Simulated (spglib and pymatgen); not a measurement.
# Ca₁₉In₈N₇ structure problem

Consider the following.

```xyz
34
Lattice="0.0000 7.3521 7.3521 7.3521 0.0000 7.3521 7.3521 7.3521 0.0000" Properties=species:S:1:pos:R:3 pbc="T T T"
Ca     9.7593     7.3521     4.9449
Ca     4.9449     7.3521     9.7593
Ca     7.3521     9.7593     4.9449
Ca     7.3521     4.9449     9.7593
Ca     4.9449     7.3521     4.9449
Ca     9.7593     7.3521     9.7593
Ca     7.3521     4.9449     4.9449
Ca     7.3521     9.7593     9.7593
Ca     4.9449     9.7593     7.3521
Ca     9.7593     4.9449     7.3521
Ca     4.9449     4.9449     7.3521
Ca     9.7593     9.7593     7.3521
Ca     7.3521     2.4456     7.3521
Ca     7.3521    12.2586     7.3521
Ca    12.2586     7.3521     7.3521
Ca     2.4456     7.3521     7.3521
Ca     7.3521     7.3521     2.4456
Ca     7.3521     7.3521    12.2586
Ca     7.3521     7.3521     7.3521
In     4.7743     4.7743     2.5778
In     9.9299     9.9299    12.1264
In     9.9299    12.1264     9.9299
In     4.7743     2.5778     4.7743
In     2.5778     2.5778     2.5778
In    12.1264    12.1264    12.1264
In    12.1264     9.9299     9.9299
In     2.5778     4.7743     4.7743
N      7.3521     9.9119     7.3521
N      7.3521     4.7922     7.3521
N      4.7922     7.3521     7.3521
N      9.9119     7.3521     7.3521
N      7.3521     7.3521     9.9119
N      7.3521     7.3521     4.7922
N      0.0000     0.0000     0.0000
```

Q: Determine the space group and list the independent atoms.

A: Cubic, point group m-3m, Pearson symbol cF136; the primitive cell holds 34 atoms. Sites, in one of the equivalent choices of origin:

Space group Fm-3m (No. 225); a = b = c = 14.704 Å, α = β = γ = 90.00°

| atom | site | symmetry | x | y | z |
|---|---|---|---|---|---|
| Ca | 48i | m.m2 | 0.1637 | 0.1637 | 0.5000 |
| Ca | 24e | 4m.m | 0.0000 | 0.0000 | 0.1663 |
| Ca | 4b | m-3m | 0.5000 | 0.5000 | 0.5000 |
| In | 32f | .3m | 0.1753 | 0.1753 | 0.1753 |
| N | 24e | 4m.m | 0.0000 | 0.0000 | 0.3259 |
| N | 4a | m-3m | 0.0000 | 0.0000 | 0.0000 |

Coordinates from mp-642331 of the Materials Project (computed, not measured). Analysis: spglib and pymatgen, 0.01 Å.
